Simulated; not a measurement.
Converging the plane-wave cutoff: BaTe (Fm-3m, 2 atoms in the cell)

```
BaTe
1.0
    0.00000     3.48250     3.48250
    3.48250     0.00000     3.48250
    3.48250     3.48250     0.00000
Ba Te
1 1
Direct
  0.00000   0.00000   0.00000
  0.50000   0.50000   0.50000
```

Level of theory: PBE (plane waves, PAW).

Base settings: basis.ecutwfc = 420 eV; kpoints.mp_grid.grid = 6 6 6; hamiltonian.xc = pbe; hamiltonian.pseudopotentials = {kind: paw} (the program's default PAW files); scf.occupations.method = fermi_dirac; scf.occupations.width = 0.05 eV.

The second cell is the first with its lattice scaled by 0.98.

The mesh stays at the base's, so the ladder's end is converged at best in this setting alone.

The first pressure column holds the program's estimate of the finite-basis (Pulay) stress, which hides part of the cutoff error; the other is without it.

Only quantities that move along the ladder and can be compared are tabulated.

The count of work is k-points × plane waves × bands × iterations; it is no time. 

The starting cell has typed, rounded lattice constants, without a prior relaxation at this level. Its lattice was rescaled by up to half a per cent. Spin-orbit coupling is off.

Steps (basis.ecutwfc): 145 eV; 170 eV; 190 eV; 210 eV; 230 eV; 250 eV; 295 eV; 335 eV; 380 eV; 420 eV; 460 eV; 505 eV; 565 eV; 630 eV; 735 eV; 840 eV; 1010 eV.

Problem. What is the coarsest basis.ecutwfc that holds the energy of the compressed cell less the first within 0.5 meV/atom of the last step, with all finer ones?

Solution. 295 eV, at 0.15 of the last step's count of work; the step before is off by 3.8 meV/atom.

Problem. What is the coarsest basis.ecutwfc that holds the pressure within 0.5 GPa of the last step, with all finer ones?

Solution. 230 eV, at 0.10 of the last step's count of work; the step before is off by 0.89 GPa.

Problem. What is the coarsest basis.ecutwfc that holds the gap on the mesh within 0.02 eV of the last step, with all finer ones?

Solution. 210 eV, at 0.11 of the last step's count of work; the step before is off by 0.089 eV.

| basis.ecutwfc | free energy less the last step's (meV/atom) | energy of the compressed cell less the first (meV/atom) | pressure (GPa) | pressure without the Pulay estimate (GPa) | gap on the mesh (eV) | count of work / last |
|---|---|---|---|---|---|---|
| 145 eV | 32106.63 | -217.76 | -5.90 | -419.31 | 1.991 | 0.071 |
| 170 eV | 12827.88 | 139.09 | 2.48 | -205.98 | 1.677 | 0.078 |
| 190 eV | 5970.94 | 53.64 | 2.68 | -111.34 | 1.659 | 0.10 |
| 210 eV | 2660.61 | -5.13 | 0.45 | -56.82 | 1.575 | 0.11 |
| 230 eV | 1137.33 | 54.04 | 1.73 | -27.35 | 1.564 | 0.10 |
| 250 eV | 471.51 | 34.32 | 1.24 | -12.38 | 1.562 | 0.12 |
| 295 eV | 49.51 | 38.37 | 1.36 | -0.67 | 1.569 | 0.15 |
| 335 eV | 4.83 | 38.16 | 1.34 | 1.10 | 1.571 | 0.20 |
| 380 eV | 0.87 | 38.17 | 1.34 | 1.33 | 1.571 | 0.23 |
| 420 eV | 0.50 | 38.16 | 1.34 | 1.33 | 1.571 | 0.27 |
| 460 eV | 0.22 | 38.16 | 1.34 | 1.33 | 1.571 | 0.31 |
| 505 eV | 0.11 | 38.15 | 1.34 | 1.34 | 1.571 | 0.34 |
| 565 eV | 0.08 | 38.15 | 1.34 | 1.34 | 1.570 | 0.43 |
| 630 eV | 0.05 | 38.15 | 1.34 | 1.34 | 1.570 | 0.50 |
| 735 eV | 0.03 | 38.15 | 1.34 | 1.34 | 1.570 | 0.62 |
| 840 eV | 0.02 | 38.15 | 1.34 | 1.34 | 1.570 | 0.75 |
| 1010 eV | 0.00 | 38.15 | 1.34 | 1.34 | 1.570 | 1.0 |

The energy difference between the two cells stays within 1 meV/atom of the last step's from 295 eV on, the total only from 380 eV on: much of the error is common to both cells and cancels.

At the lowest cutoff the pressure without the Pulay estimate lies 421 GPa under the last step's, the usual sign of Pulay stress in an incomplete plane-wave basis.

Keys are those of the program.
